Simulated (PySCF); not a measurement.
Gas-phase reaction: BaOH + HO₂ ⇌ Ba(OH)₂ + O

Method: PySCF energies (xtb for GFN2) plus ideal-gas RRHO corrections (1 bar). Table values come from the NASA 1993 polynomials. † marks an energy on the PBE0/def2-TZVP geometry and frequencies; other levels use their own. MP2 freezes the core. Open shells (unrestricted): BaOH (multiplicity 2), HO₂ (multiplicity 2), O (multiplicity 3, electronic degeneracy 9); the rest are closed-shell singlets. GFN2 has no spin-polarisation term. Spin-orbit splitting is ignored; it lowers the true energy and changes the entropy of O. Ba: scalar-relativistic def2 core potential, no spin-orbit coupling. MP2 isn't extrapolated to the basis-set limit; its ΔH°(298 K) is -159.2 kJ in def2-SVP and -178.3 kJ in def2-TZVPP. The harmonic model lacks anharmonicity and excited electronic states, which grow with temperature; levels with a mode under 35 cm⁻¹ are left out. Soft modes under 120 cm⁻¹ make the harmonic entropy rough for Ba(OH)₂. The table's entry may be an old estimate for BaOH, HO₂, Ba(OH)₂ (not checked at source).

ΔH° and ΔS° at 298 K: table -164 kJ, -6 J/K; GFN2-xTB 371 kJ, 6 J/K; MP2/def2-SVP† -159 kJ, -10 J/K; PBE/def2-SVP -64 kJ, -9 J/K; PBE0/def2-SVP† -109 kJ, -10 J/K; r2SCAN/def2-TZVP† -132 kJ, -10 J/K.

Question: With the heat capacities included, give log10 K at 500, 800, 1800, 2000, 2500 K for each.

Answer: 
```json
[
 {"T (K)": "500", "table": "16.9", "GFN2-xTB": "-38.3", "MP2/def2-SVP†": "16.2", "PBE/def2-SVP": "6.3", "PBE0/def2-SVP†": "10.9", "r2SCAN/def2-TZVP†": "13.3"},
 {"T (K)": "800", "table": "10.7", "GFN2-xTB": "-23.5", "MP2/def2-SVP†": "10.2", "PBE/def2-SVP": "4.0", "PBE0/def2-SVP†": "6.9", "r2SCAN/def2-TZVP†": "8.4"},
 {"T (K)": "1800", "table": "5.2", "GFN2-xTB": "-9.6", "MP2/def2-SVP†": "4.8", "PBE/def2-SVP": "2.1", "PBE0/def2-SVP†": "3.4", "r2SCAN/def2-TZVP†": "4.0"},
 {"T (K)": "2000", "table": "4.8", "GFN2-xTB": "-8.5", "MP2/def2-SVP†": "4.4", "PBE/def2-SVP": "2.0", "PBE0/def2-SVP†": "3.1", "r2SCAN/def2-TZVP†": "3.7"},
 {"T (K)": "2500", "table": "4.0", "GFN2-xTB": "-6.4", "MP2/def2-SVP†": "3.7", "PBE/def2-SVP": "1.7", "PBE0/def2-SVP†": "2.7", "r2SCAN/def2-TZVP†": "3.1"}
]
```
Ten kJ in ΔG° is worth 1.04 decades in K at 500 K and 0.21 at 2500 K. Holding ΔH° and ΔS° at their 298 K values would give 3.1 (table), -7.4 (GFN2-xTB), 2.8 (MP2/def2-SVP†) at 2500 K.
